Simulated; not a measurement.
A set of related cells and their work function (top / bottom face where they differ).

Cell A: a slab of TaN (rock salt, Fm-3m) cut along (100), 10 atoms, square cell of 3.12 Å (9.8 Å²), symmetry P4/mmm within 0.02 Å, 9.2 Å thick under 16 Å of vacuum, in-plane vectors held at the crystal's; planes from bottom to top: TaN × 5; all atoms within 0.5 Å of the crystal's sites, in a cell too small to show a reconstruction; partly filled levels (a metallic host or states in the gap) with PBE; spin state with PBE: run without spin, k-point mesh 10×10×1.
```xyz
10
Lattice="3.1228 0.0000 0.0000 0.0000 3.1228 0.0000 0.0000 0.0000 24.8326" Properties=species:S:1:pos:R:3 pbc="T T T"
Ta     0.0000     0.0000     8.1632
N      1.5614     1.5614     7.8283
N      0.0000     0.0000    10.2398
Ta     1.5614     1.5614    10.1636
Ta     0.0000     0.0000    12.4163
N      1.5614     1.5614    12.4163
N      0.0000     0.0000    14.5928
Ta     1.5614     1.5614    14.6689
Ta     0.0000     0.0000    16.6694
N      1.5614     1.5614    17.0042
```

Cell B: a slab of TaN (rock salt, Fm-3m) cut along (100), 21 atoms, square cell of 4.42 Å (19.5 Å²), symmetry P4mm within 0.02 Å, 11.1 Å thick under 15 Å of vacuum, in-plane vectors held at the crystal's; planes from bottom to top: Ta2N2 × 4 | Ta2N | N | H; N missing from the crystal's sites; added, foreign or displaced atoms, above the top plane: NH bound through N to 4 Ta at 2.47 Å; partly filled levels (a metallic host or states in the gap) with PBE; spin state with PBE: no moments, k-point mesh 7×7×1.
```yaml
crystal:
  lattice:
    - [4.41628, 0.00000, 0.00000]
    - [0.00000, 4.41628, 0.00000]
    - [0.00000, 0.00000, 25.85400]
  atoms:
    - { symbol: N, position: [0.00000, 0.50000, 0.29614] }
    - { symbol: Ta, position: [0.00000, 0.00000, 0.31195] }
    - { symbol: Ta, position: [0.50000, 0.50000, 0.31195] }
    - { symbol: N, position: [0.50000, 0.00000, 0.29860] }
    - { symbol: Ta, position: [0.00000, 0.50000, 0.38534] }
    - { symbol: N, position: [0.00000, 0.00000, 0.39279] }
    - { symbol: Ta, position: [0.50000, 0.00000, 0.39234] }
    - { symbol: N, position: [0.50000, 0.50000, 0.39279] }
    - { symbol: N, position: [0.00000, 0.50000, 0.47070] }
    - { symbol: Ta, position: [0.00000, 0.00000, 0.47802] }
    - { symbol: Ta, position: [0.50000, 0.50000, 0.47802] }
    - { symbol: N, position: [0.50000, 0.00000, 0.47926] }
    - { symbol: Ta, position: [0.00000, 0.50000, 0.55732] }
    - { symbol: N, position: [0.00000, 0.00000, 0.56307] }
    - { symbol: Ta, position: [0.50000, 0.00000, 0.56909] }
    - { symbol: N, position: [0.50000, 0.50000, 0.56307] }
    - { symbol: N, position: [0.00000, 0.50000, 0.68626] }
    - { symbol: Ta, position: [0.00000, 0.00000, 0.64378] }
    - { symbol: Ta, position: [0.50000, 0.50000, 0.64378] }
    - { symbol: N, position: [0.50000, 0.00000, 0.65481] }
    - { symbol: H, position: [0.00000, 0.50000, 0.72640] }
```

Cell C: a slab of TaN (rock salt, Fm-3m) cut along (100), 11 atoms, square cell of 3.12 Å (9.8 Å²), symmetry P4mm within 0.02 Å, 11.0 Å thick under 15 Å of vacuum, in-plane vectors held at the crystal's; planes from bottom to top: TaN × 4 | Ta | N | H; added, foreign or displaced atoms, above the top plane: NH bound through N to 4 Ta at 2.39 Å; partly filled levels (a metallic host or states in the gap) with PBE; spin state with PBE: no moments, k-point mesh 10×10×1.
```yaml
crystal:
  lattice:
    - [3.12278, 0.00000, 0.00000]
    - [0.00000, 3.12278, 0.00000]
    - [0.00000, 0.00000, 25.85400]
  atoms:
    - { symbol: Ta, position: [0.00000, 0.00000, 0.30936] }
    - { symbol: N, position: [0.50000, 0.50000, 0.29470] }
    - { symbol: N, position: [0.00000, 0.00000, 0.39202] }
    - { symbol: Ta, position: [0.50000, 0.50000, 0.38451] }
    - { symbol: Ta, position: [0.00000, 0.00000, 0.47892] }
    - { symbol: N, position: [0.50000, 0.50000, 0.47158] }
    - { symbol: N, position: [0.00000, 0.00000, 0.56318] }
    - { symbol: Ta, position: [0.50000, 0.50000, 0.55820] }
    - { symbol: Ta, position: [0.00000, 0.00000, 0.64343] }
    - { symbol: N, position: [0.50000, 0.50000, 0.67848] }
    - { symbol: H, position: [0.50000, 0.50000, 0.71867] }
```

Plane-wave PAW calculations with the program, its PAW set soft_1, cutoff 420 eV, 500 eV for r2SCAN. The structures are at rest with PBE, within the held lattices; other levels are single points on them. Neutral cells; Fermi-Dirac smearing of at most 0.05 eV in the solids, energies taken to zero width. The lattices are those relaxed with PBE, so at other levels the solids can be strained, which adds to the spread. Larger cells are relaxed from a start prepared with the learned potential CHGNet till forces fall under 0.03 eV/Å, which some starts already meet. The structures are the rest points that the relaxations reached, not proven lowest. The runs are scalar-relativistic, without spin-orbit coupling. Values are for these cell sizes. A dispersion term ran beside these levels; it doesn't touch the electrons. Vacuum level less Fermi level; the slabs are metallic.

### Question
Give the work function (top / bottom face where they differ) (eV) at the level r2SCAN, cell by cell.

### Answer
```csv
cell,r2SCAN
A,2.86
B,3.07 / 3.00
C,2.33 / 2.98
```

With r2SCAN the top face's value is lowest for C and highest for B.

### Question
How do the other levels compare?

### Answer
```csv
system,PBE
A,3.02
B,3.07
C,2.37 / 3.08
```

With PBE the top face's value is lowest for C and highest for B.
